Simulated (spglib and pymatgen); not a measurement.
YV2BiO8 in I-4m2

```cif
data_Bi2O16V4Y2
_chemical_formula_sum 'Y2 V4 Bi2 O16'
_space_group_name_H-M_alt 'I-4m2'
_space_group_IT_number 119
_space_group_name_Hall 'I -4 -2'
_cell_length_a 7.31555
_cell_length_b 7.31555
_cell_length_c 6.43812
_cell_angle_alpha 90.000
_cell_angle_beta 90.000
_cell_angle_gamma 90.000
loop_
_atom_site_label
_atom_site_type_symbol
_atom_site_symmetry_multiplicity
_atom_site_Wyckoff_symbol
_atom_site_fract_x
_atom_site_fract_y
_atom_site_fract_z
_atom_site_occupancy
Y1 Y 2 d 0.50000 0.00000 0.25000 1
V1 V 2 c 0.00000 0.50000 0.25000 1
V2 V 2 b 0.00000 0.00000 0.50000 1
Bi1 Bi 2 a 0.00000 0.00000 0.00000 1
O1 O 8 i 0.00000 0.31974 0.07314 1
O2 O 8 i 0.18614 0.00000 0.32995 1
```

Task: Do the factor-group analysis of the Γ-point phonons.

Result: Point group -42m, 12 atoms in the primitive cell, 36 modes. Γ = 4A1 + 2A2 + 2B1 + 8B2 + 10E. Acoustic: B2 + E. IR active: 7B2 + 9E. Raman active: 4A1 + 2B1 + 7B2 + 9E. Silent: 2A2. (Labels as in phonopy's character tables, standard setting.)

Coordinates from mp-1215728 of the Materials Project (computed, not measured). (spglib and pymatgen; tolerance 0.01 Å.)
